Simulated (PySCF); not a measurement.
Gas-phase reaction: BF₃ + 2 BH₂ + 2 H = 3 BH₂F

Computed with PySCF (xtb for GFN2) and rigid-rotor harmonic-oscillator thermochemistry at 1 bar. S°(298 K) at PBE0/def2-TZVP differs from the NASA 1993 table for BH₂ (+14 J/mol/K); whether the harmonic model or the table's entry is off was not settled. † marks an energy on the PBE0/def2-TZVP geometry and frequencies; other levels use their own. CCSD(T) freezes the core. 6-31G* has spherical d functions here. Open shells (unrestricted): BH₂ (multiplicity 2), H (multiplicity 2); the rest are closed-shell singlets. GFN2 has no spin-polarisation term. B3LYP is the form with VWN-RPA correlation. BH₂F: computed as isolated molecules; such fragments, hydroxides, amides, oligomers or adducts are transient or little studied in the gas. CCSD(T) isn't extrapolated to the basis-set limit; its ΔH°(298 K) is -842.6 kJ in def2-SVP and -861.1 kJ in def2-TZVPP. The harmonic model lacks anharmonicity and excited electronic states, which grow with temperature; levels with a mode under 35 cm⁻¹ are left out.

ΔH° and ΔS° at 298 K: B3LYP/6-31G* -881 kJ, -205 J/K; B3LYP/def2-TZVP† -873 kJ, -204 J/K; CCSD(T)/def2-SVP† -843 kJ, -204 J/K; GFN2-xTB -1139 kJ, -206 J/K.

With the heat capacities included, give log10 K (1 bar) at 500, 600, 1000, 1200, 1400 K from B3LYP/6-31G*, B3LYP/def2-TZVP†, CCSD(T)/def2-SVP†, GFN2-xTB.


| T (K) | B3LYP/6-31G* | B3LYP/def2-TZVP† | CCSD(T)/def2-SVP† | GFN2-xTB |
|---|---|---|---|---|
| 500 | 81.1 | 80.2 | 77.1 | 108.0 |
| 600 | 65.6 | 64.9 | 62.2 | 87.9 |
| 1000 | 34.3 | 33.9 | 32.3 | 47.8 |
| 1200 | 26.4 | 26.1 | 24.8 | 37.7 |
| 1400 | 20.8 | 20.5 | 19.4 | 30.5 |
